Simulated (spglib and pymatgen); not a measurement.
CsAlNiF6 in Imma

```cif
data_Al4Cs4F24Ni4
_chemical_formula_sum 'Cs4 Al4 Ni4 F24'
_space_group_name_H-M_alt 'Imma'
_space_group_IT_number 74
_space_group_name_Hall '-I 2b 2'
_cell_length_a 7.02330
_cell_length_b 7.19704
_cell_length_c 10.04346
_cell_angle_alpha 90.000
_cell_angle_beta 90.000
_cell_angle_gamma 90.000
loop_
_space_group_symop_operation_xyz
  'x, y, z'
  '-x, -y, -z'
  '-x, -y+1/2, z'
  'x, y+1/2, -z'
  'x, -y, -z'
  '-x, y, z'
  '-x, y+1/2, -z'
  'x, -y+1/2, z'
  'x+1/2, y+1/2, z+1/2'
  '-x+1/2, -y+1/2, -z+1/2'
  '-x+1/2, -y, z+1/2'
  'x+1/2, y, -z+1/2'
  'x+1/2, -y+1/2, -z+1/2'
  '-x+1/2, y+1/2, z+1/2'
  '-x+1/2, y, -z+1/2'
  'x+1/2, -y, z+1/2'
loop_
_atom_site_label
_atom_site_type_symbol
_atom_site_symmetry_multiplicity
_atom_site_Wyckoff_symbol
_atom_site_fract_x
_atom_site_fract_y
_atom_site_fract_z
_atom_site_occupancy
Cs1 Cs 4 e 0.00000 0.25000 0.12133 1
Al1 Al 4 d 0.25000 0.25000 0.75000 1
Ni1 Ni 4 b 0.00000 0.00000 0.50000 1
F1 F 4 e 0.00000 0.75000 0.20147 1
F2 F 4 e 0.00000 0.25000 0.41920 1
F3 F 16 j 0.20761 0.07276 0.62808 1
```

Question: How many optical modes are there at Γ, of which symmetry, and which show in IR and Raman spectra?

Answer: Point group mmm, 18 atoms in the primitive cell, 54 modes. Γ = 6Ag + 3B1g + 6B2g + 6B3g + 5Au + 10B1u + 9B2u + 9B3u. Acoustic: B1u + B2u + B3u. IR active: 9B1u + 8B2u + 8B3u. Raman active: 6Ag + 3B1g + 6B2g + 6B3g. Silent: 5Au. (Labels as in phonopy's character tables, standard setting.)

Question: Which tensor components does the point group allow?

Answer: 
| Property | Value |
|---|---|
| Point group | mmm |
| Centre of inversion | yes |
| Chiral (Sohncke) group | no |
| Spontaneous polarisation | forbidden |
| Dielectric tensor | 3 independent; non-zero ε11, ε22, ε33 |
| Piezoelectric tensor | all zero |
| Elastic tensor | 9 independent; non-zero C11, C12, C13, C22, C23, C33, C44, C55, C66 |

(Cartesian frame: a along x, b in the xy plane; Voigt indices.)

Coordinates from mp-1225930 of the Materials Project (computed, not measured). By spglib and pymatgen, symprec 0.01 Å.
